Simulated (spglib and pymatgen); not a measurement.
```
CELL_PARAMETERS angstrom
      3.93147     0.00000     0.00000
      0.00000     5.26316     7.53614
      0.00000    -5.26316     7.53614
ATOMIC_POSITIONS crystal
  Na 0.50000 0.40320 0.40320
  Nb 0.00000 0.99700 0.99700
  Nb 0.00000 0.21130 0.21130
  Nb 0.00000 0.38120 0.74100
  Nb 0.00000 0.74100 0.38120
  Nb 0.00000 0.62800 0.00000
  Nb 0.00000 0.00000 0.62800
  O  0.50000 0.99730 0.99730
  O  0.50000 0.22370 0.22370
  O  0.50000 0.36770 0.72190
  O  0.50000 0.72190 0.36770
  O  0.50000 0.63270 0.98790
  O  0.50000 0.98790 0.63270
  O  0.00000 0.23240 0.98760
  O  0.00000 0.98760 0.23240
  O  0.00000 0.44270 0.17850
  O  0.00000 0.17850 0.44270
  O  0.00000 0.75920 0.14880
  O  0.00000 0.14880 0.75920
  O  0.00000 0.53580 0.83400
  O  0.00000 0.83400 0.53580
  O  0.00000 0.85980 0.85980
  O  0.00000 0.51650 0.51650
```

Problem. Give the reciprocal lattice vectors (with 2π) and the volume of the Brillouin zone.

Solution. rows in 1/Å:
```
 1.5982   0.0000   0.0000
 0.0000   0.5969   0.4169
 0.0000  -0.5969   0.4169
```

Zone volume 0.7954 Å⁻³.

Problem. Reduce the Γ-centred 6×3×3 Monkhorst–Pack mesh by symmetry and time reversal: how many points are left?

Solution. 16 of 54.

Structure: Materials Project mp-729139, relaxed with DFT. Worked out with spglib and pymatgen to 0.01 Å.
